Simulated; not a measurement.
The structure below was handed to an optimiser as a first guess. [Si(Me)3(OH)]+, multiplicity 4.

```xyz
15

C     -0.2513     1.2655    -1.2858
Si    -0.1881     0.1131     0.2088
C     -0.9569    -1.5642    -0.1858
C      1.6530    -0.1192     0.7928
O     -1.1050     0.6638     1.4504
H      0.3187     0.7972    -2.1636
H      0.1833     2.2402    -1.0543
H     -1.2844     1.3802    -1.5984
H     -0.9855    -2.2417     0.7166
H     -0.4565    -2.1065    -0.9738
H     -2.0327    -1.4536    -0.4865
H      2.2473    -0.5633     0.0216
H      2.0734     0.8469     1.1024
H      1.7155    -0.7806     1.6302
H     -0.9308     1.5222     1.8254
```
Charge +1, spin multiplicity 4.

Where does a relaxation with PBE0/def2-TZVP, unrestricted take it?

After 61 energy evaluations the energy has fallen by 102.7 kcal/mol and it ends as a complex of CH4OSi + CH3 + CH3 (closest contact Si2···C4 2.5 Å, total charge +1). Against the intended bonding: No longer counted as bonds: C1–Si2 (1.89 → 2.52 Å), Si2–C4 (1.95 → 2.51 Å). The end point (Cs): minimum of the loosely bound pieces.

Final geometry:
```xyz
15

C     -1.1570     1.4400    -1.7539
Si     0.3663     0.3575    -0.0699
C     -0.3444    -1.3160    -0.5519
C      1.6805    -0.7742     1.7498
O     -0.4598     1.1285     1.0858
H     -0.6582     1.0260    -2.6242
H     -0.9087     2.4533    -1.4580
H     -2.1342     1.0579    -1.4840
H      0.3922    -2.0977    -0.3668
H     -0.6155    -1.3122    -1.6076
H     -1.2291    -1.4624     0.0739
H      2.3417    -1.3124     1.0784
H      2.0403     0.1507     2.1868
H      0.9247    -1.3304     2.2912
H     -0.2387     1.9914     1.4503
```

At this level the state lies 94.9 kcal/mol above the end found at multiplicity 2. At the end point <S²> = 3.76. Which piece holds the charge and spin is not read from the run. Distances between the pieces and their soft modes are only loosely converged. Bonds are judged by distance (1.2 times the sum of covalent radii, 1.32 for bridging hydrogen, 1.5 where pieces are held stiffly; atoms across a flat four-ring of two O, N, S or halogen bridges, and doubly bridged s-block atoms, are not joined).
